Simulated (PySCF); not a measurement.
Gas-phase reaction: 3 CH3OH + 2 CO2 → 3 HCOOH + C2H5OH

Computed with PySCF and rigid-rotor harmonic-oscillator thermochemistry at 1 bar. The comparison is the NASA 1993 polynomial table, which mixes measured and estimated data. † marks an energy on the PBE0/def2-TZVP geometry and frequencies; other levels use their own. MP2 freezes the core. 6-31G* has spherical d functions here. All species are closed-shell singlets. B3LYP is the form with VWN-RPA correlation. MP2 isn't extrapolated to the basis-set limit.

```
level              ΔH°(298 K), kJ
-----------------  --------------
table                        19.2
B3LYP/6-31G*                 17.8
BLYP/def2-TZVP†               [?]
M06-2X/def2-TZVP†            15.3
MP2/def2-SVP†                 [?]
MP2/def2-TZVPP†               [?]
PBE/def2-TZVP†               17.8
PBE0/def2-QZVP†              14.6
PBE0/def2-TZVP                [?]
r2SCAN/def2-TZVP†            20.2
```

### Question
Some entries are withheld; supply them.

### Answer

- BLYP/def2-TZVP†, ΔH°(298 K), kJ: 45.9
- MP2/def2-SVP†, ΔH°(298 K), kJ: 34.8
- MP2/def2-TZVPP†, ΔH°(298 K), kJ: 38.5
- PBE0/def2-TZVP, ΔH°(298 K), kJ: 13.6
